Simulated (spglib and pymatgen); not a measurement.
**Zr(InBr3)2 structure problem**

An unreduced description of a crystal follows.

```yaml
crystal:
  lattice:
    - [7.32152, -7.32152, 0.00000]
    - [7.32152, -7.32152, -11.03006]
    - [7.32152, 0.00000, 11.03006]
  atoms:
    - { symbol: Br, position: [0.86113, 0.13691, 0.46701] }
    - { symbol: Br, position: [0.55103, 0.25876, 0.34953] }
    - { symbol: Br, position: [0.38247, 0.61557, 0.46701] }
    - { symbol: Br, position: [0.19859, 0.99372, 0.58449] }
    - { symbol: Br, position: [0.04501, 0.75876, 0.34953] }
    - { symbol: Br, position: [0.93957, 0.37022, 0.96099] }
    - { symbol: Br, position: [0.38247, 0.11557, 0.46701] }
    - { symbol: Br, position: [0.69257, 0.49372, 0.58449] }
    - { symbol: Br, position: [0.42151, 0.88226, 0.97303] }
    - { symbol: Br, position: [0.30403, 0.38226, 0.97303] }
    - { symbol: Br, position: [0.86113, 0.63691, 0.46701] }
    - { symbol: Br, position: [0.82209, 0.87022, 0.96099] }
    - { symbol: In, position: [0.87180, 0.12624, 0.96701] }
    - { symbol: In, position: [0.37180, 0.12624, 0.96701] }
    - { symbol: In, position: [0.37180, 0.62624, 0.96701] }
    - { symbol: In, position: [0.87180, 0.62624, 0.96701] }
    - { symbol: Zr, position: [0.62180, 0.87624, 0.46701] }
    - { symbol: Zr, position: [0.62180, 0.37624, 0.46701] }
```

Q: What is the symmetry of this crystal? Give space group, standard cell and sites.

A: Tetragonal, point group 4/mmm, Pearson symbol tP18; the primitive cell holds 18 atoms. Sites, in one of the equivalent choices of origin:

Space group P4/mnc (No. 128); a = b = 7.322 Å, c = 11.030 Å, α = β = γ = 90.00°

```csv
atom,site,symmetry,x,y,z
Zr,2b,4/m..,0.0000,0.0000,0.5000
In,4d,2.22,0.0000,0.5000,0.2500
Br,8h,m..,0.1943,0.3117,0.0000
Br,4e,4..,0.0000,0.0000,0.2607
```

Structure: Materials Project mp-610738, relaxed with DFT. Worked out with spglib and pymatgen to 0.01 Å.
